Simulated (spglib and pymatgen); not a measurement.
```cif
data_Cd2Se8Zn6
_chemical_formula_sum 'Zn6 Cd2 Se8'
_space_group_name_H-M_alt 'Amm2'
_space_group_IT_number 38
_space_group_name_Hall 'A 2 -2'
_cell_length_a 4.13955
_cell_length_b 8.28711
_cell_length_c 11.72734
_cell_angle_alpha 90.000
_cell_angle_beta 90.000
_cell_angle_gamma 90.000
loop_
_space_group_symop_operation_xyz
  'x, y, z'
  '-x, -y, z'
  '-x, y, z'
  'x, -y, z'
  'x, y+1/2, z+1/2'
  '-x, -y+1/2, z+1/2'
  '-x, y+1/2, z+1/2'
  'x, -y+1/2, z+1/2'
loop_
_atom_site_label
_atom_site_type_symbol
_atom_site_symmetry_multiplicity
_atom_site_Wyckoff_symbol
_atom_site_fract_x
_atom_site_fract_y
_atom_site_fract_z
_atom_site_occupancy
Zn1 Zn 2 a 0.00000 0.00000 0.99982 1
Zn2 Zn 4 e 0.50000 0.25078 0.24987 1
Cd1 Cd 2 a 0.00000 0.00000 0.50114 1
Se1 Se 2 b 0.50000 0.50000 0.86324 1
Se2 Se 4 d 0.00000 0.23918 0.13064 1
Se3 Se 2 b 0.50000 0.50000 0.37477 1
```

Q: Compute the powder pattern for Cu Kα radiation (λ = 1.54184 Å).

A: Simulated powder pattern, Cu Kα, λ = 1.54184 Å (kinematic, ideal powder, no thermal factors, no anomalous dispersion; the 30 strongest lines at most, above 1 %, up to 2θ = 90°):

| 2θ (°) | I/Imax (%) | hkl |
|---|---|---|
| 13.08 | 2.2 | (011) |
| 25.22 | 1.4 | (111) |
| 26.34 | 81 | (022) |
| 26.35 | 82 | (102) |
| 33.33 | 2.6 | (113)+(031) |
| 34.23 | 1.7 | (122) |
| 39.98 | 1.4 | (131) |
| 43.69 | 100 | (124)+(040) |
| 43.74 | 20 | (200) |
| 51.71 | 12 | (026) |
| 51.72 | 12 | (106) |
| 51.75 | 24 | (142) |
| 51.78 | 24 | (222) |
| 63.46 | 6.1 | (008) |
| 63.54 | 13 | (240) |
| 69.97 | 8.9 | (146) |
| 69.98 | 4.6 | (062) |
| 69.99 | 9.4 | (226) |
| 70.05 | 4.8 | (302) |
| 80.22 | 6.0 | (048) |
| 80.25 | 6.1 | (208) |
| 80.25 | 12 | (164) |
| 80.32 | 13 | (324) |
| 86.19 | 2.4 | (0 2 10) |
| 86.19 | 2.5 | (1 0 10) |
| 86.23 | 2.6 | (066) |
| 86.28 | 5.2 | (262) |
| 86.30 | 2.6 | (306) |
| 86.32 | 5.4 | (342) |

Structure: Materials Project mp-1215531, relaxed with DFT. Analysis: spglib and pymatgen, 0.01 Å.
